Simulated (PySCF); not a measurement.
Gas-phase reaction: SiF4 + 2 Cl = SiCl2F2 + 2 F

Energies from PySCF, thermal terms from the rigid-rotor harmonic-oscillator model, ideal gas at 1 bar. † marks an energy on the PBE0/def2-TZVP geometry and frequencies; other levels use their own. 6-31G* has spherical d functions here. Open shells (unrestricted): Cl (multiplicity 2), F (multiplicity 2); the rest are closed-shell singlets. Spin-orbit splitting is ignored; it lowers the true energy and changes the entropy of Cl, F. B3LYP is the form with VWN-RPA correlation.

```json
[
 {"level": "B3LYP/6-31G*", "ΔH°(298 K), kJ": "402"},
 {"level": "HF/6-31G*", "ΔH°(298 K), kJ": "___"},
 {"level": "PBE0/def2-QZVP†", "ΔH°(298 K), kJ": "360"},
 {"level": "r2SCAN/def2-TZVP†", "ΔH°(298 K), kJ": "367"},
 {"level": "ωB97M-V/def2-TZVP†", "ΔH°(298 K), kJ": "___"}
]
```

Some entries are withheld; supply them.


- HF/6-31G*, ΔH°(298 K), kJ: 300
- ωB97M-V/def2-TZVP†, ΔH°(298 K), kJ: 364
